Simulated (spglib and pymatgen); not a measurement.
# DyAsO$_{4}$: a form to analyse

Consider the following.

```cif
data_As2Dy2O8
_chemical_formula_sum 'Dy2 As2 O8'
_space_group_name_H-M_alt 'P 1'
_space_group_IT_number 1
_cell_length_a 5.90443
_cell_length_b 5.90443
_cell_length_c 5.90443
_cell_angle_alpha 106.572
_cell_angle_beta 106.572
_cell_angle_gamma 115.439
loop_
_space_group_symop_operation_xyz
  'x, y, z'
loop_
_atom_site_label
_atom_site_type_symbol
_atom_site_fract_x
_atom_site_fract_y
_atom_site_fract_z
_atom_site_occupancy
Dy1 Dy 0.25000 0.75000 0.50000 1
Dy2 Dy 0.50000 0.50000 0.00000 1
As1 As 0.75000 0.25000 0.50000 1
As2 As 0.00000 0.00000 0.00000 1
O1 O 0.00651 0.82466 0.18185 1
O2 O 0.57466 0.89281 0.31815 1
O3 O 0.64281 0.82466 0.81815 1
O4 O 0.57466 0.25651 0.68185 1
O5 O 0.74349 0.42534 0.31815 1
O6 O 0.17534 0.99349 0.81815 1
O7 O 0.10719 0.42534 0.68185 1
O8 O 0.17534 0.35719 0.18185 1
```

Question: Determine the space group and list the independent atoms.

Answer: Tetragonal, point group 4/mmm, Pearson symbol tI24; the primitive cell holds 12 atoms. Sites, in one of the equivalent choices of origin:

Space group I4₁/amd, origin choice 1 (No. 141); a = 7.060 Å, b = 7.060 Å, c = 6.307 Å, α = 90.00°, β = 90.00°, γ = 90.00°

```
atom  site  symmetry       x       y       z
----  ----  --------  ------  ------  ------
Dy      4b      -4m2  0.0000  0.0000  0.5000
As      4a      -4m2  0.0000  0.0000  0.0000
O      16h       .m.  0.1819  0.0000  0.1753
```

The structure is the DFT-relaxed one (GGA, GGA+U or r2SCAN) of Materials Project entry mp-5632. Worked out with spglib and pymatgen to 0.01 Å.
